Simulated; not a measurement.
# Tunnelling decay and corrugation (stack of layers): 1T-TiSTe, 2 layers, AB; Mo2NOF MXene, 2 layers, AA; and others

A simple barrier model says that the current falls as exp(−2κz) with κ = 0.512 √φ (Å⁻¹, φ in eV). How well does that hold over real surfaces, and how fast does atomic contrast fade as the tip draws back?

**Method.** Plane waves with PAW datasets (the program's set soft_2), functional as listed; relaxed slabs, Tersoff-Hamann images of the filled states within the window listed under the Fermi level. κ is fitted to the planar mean between 3 and 5 Å over the top atom; the model's barrier is the work function plus half the window. A setpoint is the mean density at the height named.

What came out:

```tsv
surface	functional	work function (eV)	window (eV)	κ, model (Å⁻¹)	κ, fitted (Å⁻¹)	near setpoint (Å): corrugation (Å)	far setpoint (Å): corrugation (Å)
1T-TiSTe, 2 layers, AB	r2SCAN-D4	5.14	0.80	1.21	1.35	2.5: 0.835	4: 0.205
1T-SnTe2, 2 layers, AB	r2SCAN-D4	5.37	1.20	1.25	1.38	3: 0.623	5: 0.227
1T-FeClI, 2 layers, AB	PBE-D3(BJ)	5.40	1.20	1.26	1.46	3: 0.436	4.5: 0.191
1T-VS2, 3 layers, AB	PBE-D4	5.51	0.80	1.25	1.30	3: 0.341	5: 0.054
2H-TaSTe, 3 layers, AA	LDA	5.61	0.80	1.26	1.47	2.5: 0.711	4: 0.471
Hf2CS2 MXene, 3 layers, AB	PBE-D4	6.13	0.80	1.31	1.33	3: 0.360	5: 0.057
Mo2COS MXene, 3 layers, AB	r2SCAN-D4	6.31	1.00	1.34	1.41	2.5: 0.362	4: 0.096
Cl-SnSn-Cl chair, 3 layers, AB	PBE-D3(BJ)	6.34	1.00	1.34	1.60	3: 1.531	5: 0.312
2H-CrOS, 2 layers, 3R (AB)	r2SCAN-D4	7.25	1.20	1.44	1.52	2.5: 0.404	4: 0.088
Mo2NOF MXene, 2 layers, AA	LDA	7.38	1.00	1.44	1.48	3: 0.127	5: 0.014
```

**Answer.** The fitted κ is 1.02 to 1.19 times the model's, and larger in 10 of 10. Momentum along the surface adds to κ² and raises it, while a barrier that has not reached its full height this near the surface lowers it. Worked for 1T-TiSTe, 2 layers, AB: 0.512 × √(5.14 + 0.40) = 1.21 Å⁻¹; with the fitted 1.35 Å⁻¹ the current falls by exp(2 × 1.35) = 14.9 per Å. Where it is still over 0.005 Å at the far setpoint (10 rows), the corrugation falls by a factor of 1.3 to 3.0 per Å.

Caveats: The model has an s-wave tip and no forces between tip and sample. Semilocal potentials reach the vacuum level too fast, without an image tail. The surfaces are built from prototypes and need not be the stable ones; functionals, windows and heights differ between rows (the narrowest window from 0.2 eV on is taken, and runs with charge in the vacuum are left out), and rows with Cr, Mn, Fe, Co, Ni or Gd rest on one magnetic start or none. The table is a selection: not every member that was run is listed.

Measured cost of this study's runs, whether or not they are used above, on shared hosts:

| run | level | formula | atoms | k-mesh | cutoff | hardware | runs | wall time |
| --- | --- | --- | --- | --- | --- | --- | --- | --- |
| cell relaxation | r2SCAN-D4 | TiTeS | 6 | 9×9×1 | 500 eV | 4 threads of Intel Xeon Platinum 8488C (Sapphire Rapids) | 1 | 93 s |
| SCF and DOS | r2SCAN-D4 | TiTeS | 6 | 18×18×1 | 500 eV | 4 threads of Intel Xeon Platinum 8488C (Sapphire Rapids) | 1 | 48 s |
| cell relaxation | r2SCAN-D4 | SnTe2 | 6 | 8×8×1 | 500 eV | 4 threads of Arm Neoverse V1 | 1 | 3 min |
| SCF and DOS | r2SCAN-D4 | SnTe2 | 6 | 18×18×1 | 500 eV | 4 threads of Arm Neoverse V1 | 1 | 90 s |
| cell relaxation | PBE-D3(BJ), spin-polarised | FeICl | 6 | 9×9×1 | 420 eV | 4 threads of Arm Neoverse V2 | 1 | 4.1 min |
| SCF and DOS | PBE-D3(BJ), spin-polarised | FeICl | 6 | 18×18×1 | 420 eV | 4 threads of Arm Neoverse V2 | 1 | 62 s |
| cell relaxation | PBE-D4, spin-polarised | VS2 | 9 | 10×10×1 | 420 eV | 4 threads of Arm Neoverse V1 | 1 | 3.4 min |
| SCF and DOS | PBE-D4, spin-polarised | VS2 | 9 | 24×24×1 | 420 eV | 4 threads of Arm Neoverse V1 | 1 | 2.3 min |
| cell relaxation | LDA, spin-polarised | TaTeS | 9 | 9×9×1 | 420 eV | 4 threads of Arm Neoverse V1 | 1 | 7.3 min |
| SCF and DOS | LDA | TaTeS; Mo2NOF | 9 to 10 | 18×18×1 to 24×24×1 | 420 eV to 600 eV | 4 threads of Arm Neoverse V1 | 2 | 48 to 61 s each |
| SCF | RPBE | TaTeS; Mo2NOF | 9 to 10 | 18×18×1 to 24×24×1 | 420 eV to 600 eV | 4 threads of Arm Neoverse V1 | 2 | 39 to 51 s each |
| SCF | PBE | TaTeS; Mo2NOF | 9 to 10 | 18×18×1 to 24×24×1 | 420 eV to 600 eV | 4 threads of Arm Neoverse V1 | 2 | 39 to 54 s each |
| cell relaxation | PBE-D4 | Hf2CS2 | 15 | 10×10×1 | 420 eV | 4 threads of Arm Neoverse V1 | 1 | 13 min |
| SCF and DOS | PBE-D4 | Hf2CS2 | 15 | 24×24×1 | 420 eV | 4 threads of Arm Neoverse V1 | 1 | 3.1 min |
| cell relaxation | r2SCAN-D4 | Mo2CSO | 15 | 10×10×1 | 500 eV | 8 threads of Arm Neoverse V2 | 1 | 3.8 min |
| SCF and DOS | r2SCAN-D4 | Mo2CSO | 15 | 24×24×1 | 500 eV | 8 threads of Arm Neoverse V2 | 1 | 2.4 min |
| SCF | PBE | Mo2CSO | 15 | 24×24×1 | 420 eV | 8 threads of Arm Neoverse V2 | 1 | 37 s |
| SCF | LDA | Mo2CSO | 15 | 24×24×1 | 420 eV | 8 threads of Arm Neoverse V2 | 1 | 39 s |
| cell relaxation | PBE-D3(BJ) | SnCl | 12 | 7×7×1 | 420 eV | 4 threads of Arm Neoverse V1 | 1 | 6.9 min |
| SCF and DOS | PBE-D3(BJ) | SnCl | 12 | 18×18×1 | 420 eV | 4 threads of Arm Neoverse V1 | 1 | 2.2 min |
| cell relaxation | r2SCAN-D4 | CrSO | 6 | 11×11×1 | 500 eV | 2 threads of AMD EPYC 9R45 (Zen 5) | 1 | 71 s |
| SCF and DOS | r2SCAN-D4 | CrSO | 6 | 24×24×1 | 500 eV | 2 threads of AMD EPYC 9R45 (Zen 5) | 1 | 28 s |
| cell relaxation | LDA | Mo2NOF | 10 | 11×11×1 | 420 eV | 4 threads of Arm Neoverse V1 | 1 | 2.9 min |

[Logs are printed without paths, hosts, clocks, repeated set-up lines and the standing remarks that a program may print on its own settings, such as how far it seeks lower states.]
